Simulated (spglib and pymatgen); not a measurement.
Total pair distribution g(r) of the ideal crystal, all pairs weighted alike, broadened by a Gaussian of σ = 0.08 Å:

```
r (Å)  g(r)
-----  ----
2.5    0.00
2.6    0.01
2.7    0.20
2.8    1.73
2.9    5.21
3.0    6.35
3.1    2.33
3.2    0.21
3.3    0.00
3.4    0.00
3.5    0.12
3.6    1.26
3.7    3.02
3.8    1.72
3.9    0.24
4.0    0.01
4.1    0.00
4.2    0.00
4.3    0.04
4.4    0.54
4.5    1.61
4.6    1.76
4.7    1.14
4.8    0.56
4.9    0.15
5.0    0.05
5.1    0.45
5.2    1.28
5.3    1.73
5.4    2.38
5.5    2.39
5.6    1.68
5.7    0.89
5.8    1.07
5.9    1.09
6.0    0.85
```

Q: Pick the candidate that matches the pair distribution.
A) Y2Pt, Pnma (No. 62), a = 7.1652 Å, b = 4.7861 Å, c = 8.8155 Å, α = β = γ = 90.00°
B) YPt, Pnma (No. 62), a = 7.0462 Å, b = 4.5137 Å, c = 5.5521 Å, α = β = γ = 90.00°
C) Y5Pt3, P6₃/mcm (No. 193), a = b = 8.4537 Å, c = 6.1885 Å, α = β = 90.00°, γ = 120.00°
D) YGe, Cmcm (No. 63), a = 4.2826 Å, b = 10.7244 Å, c = 3.9546 Å, α = β = γ = 90.00°

A: B, YPt, Pnma (No. 62), a = 7.0462 Å, b = 4.5137 Å, c = 5.5521 Å, α = β = γ = 90.00°

Other candidates: Y5Pt3, DFT-relaxed, Materials Project mp-1178745; YGe, DFT-relaxed, Materials Project mp-9971; Y2Pt, DFT-relaxed, Materials Project mp-1102657.

Structure: Materials Project mp-1025448, relaxed with DFT. Analysis: spglib and pymatgen, 0.01 Å.
